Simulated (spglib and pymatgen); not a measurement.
The cell below is in an arbitrary setting: basis, origin, orientation and order of atoms are not standard.

```
CELL_PARAMETERS angstrom
     -7.39174    -3.28974     0.88142
     11.35277   -10.70060     1.39106
     -4.57623     4.13611     5.30922
ATOMIC_POSITIONS crystal
  Al 0.62976 0.80367 0.60047
  Al 0.80996 0.03927 0.01627
  Al 0.41736 0.65407 0.23847
  Al 0.02236 0.18887 0.37827
  Na 0.36256 0.15267 0.68227
  Na 0.07716 0.69027 0.93447
  Na 0.02086 0.92147 0.50737
  Na 0.41886 0.92147 0.10937
  P  0.74096 0.69297 0.19257
  P  0.30626 0.43357 0.90687
  P  0.62966 0.01557 0.81227
  P  0.81006 0.82737 0.80447
  P  0.63266 0.40797 0.20767
  P  0.69876 0.14997 0.42417
  P  0.13346 0.40937 0.70987
  P  0.80706 0.43497 0.40907
  P  0.12916 0.05807 0.35427
  P  0.10716 0.14997 0.01577
  P  0.33256 0.69297 0.60097
  P  0.31056 0.78487 0.26247
  Sr 0.71986 0.42147 0.80837
  Sr 0.52746 0.60737 0.74547
  Sr 0.21986 0.92147 0.80837
  Sr 0.46866 0.23557 0.31487
  Sr 0.97106 0.60737 0.30187
  Sr 0.91226 0.23557 0.87127
  Sr 0.21986 0.42147 0.30837
  Sr 0.71986 0.92147 0.30837
```

**Question.** Find the space group, the conventional cell and the occupied Wyckoff positions.

**Answer.** Monoclinic, point group 2/m, Pearson symbol mS56; the primitive cell holds 28 atoms. Sites, in one of the equivalent choices of origin:

Space group C2/m (No. 12); a = 13.501 Å, b = 9.093 Å, c = 11.572 Å, α = 90.00°, β = 106.81°, γ = 90.00°

```
atom  site  symmetry       x       y       z
----  ----  --------  ------  ------  ------
Na      4g         2  0.0000  0.3010  0.0000
Na      4i         m  0.1427  0.5000  0.2312
Sr      8j         1  0.0294  0.2218  0.6859
Sr      4f        -1  0.2500  0.2500  0.5000
Sr      4e        -1  0.2500  0.2500  0.0000
Al      4i         m  0.3025  0.0000  0.2674
Al      4i         m  0.0901  0.0000  0.1178
P       8j         1  0.1831  0.2042  0.2285
P       4i         m  0.4093  0.0000  0.1366
P       4i         m  0.0872  0.0000  0.5135
P       4i         m  0.4136  0.0000  0.4879
P       4i         m  0.0902  0.0000  0.9059
```

Coordinates from mp-620652 of the Materials Project (computed, not measured). (spglib and pymatgen; tolerance 0.01 Å.)
